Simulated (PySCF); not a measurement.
Molecule: sum formula NaBH₃, net charge -1, singlet state. It need not be the lowest isomer of its formula. SMILES: [Na][BH3-]
Structure (B3LYP-D3(BJ)/def2-TZVP (unnamed code) minimum search):
```
B
H 1 1.1993
H 1 1.1993 2 119.51
H 1 1.1993 2 119.51 3 -166.10
Na 1 2.9807 2 94.04 3 96.95
```
Charge -1, spin multiplicity 1.

Dispersion corrections to the total energy (kcal/mol) from the dftd3 and dftd4 libraries through PySCF: D3(BJ) without and D4 with the three-body term, each with the damping fitted for the functional named.

| functional | D3(BJ) | D4 |
|---|---|---|
| PW6B95 | -1.07 | -2.29 |
| LC-wPBE | -1.74 | ? |
| CAM-B3LYP | -1.50 | -2.71 |
| BP86 | -3.04 | -4.30 |
| r2SCAN | -0.44 | ? |
| B2PLYP | -1.58 | -2.17 |
| HF | -11.31 | ? |

Problem. What belongs in the gaps?

Solution. 
- LC-wPBE, D4: -3.52
- r2SCAN, D4: -0.70
- HF, D4: -10.84
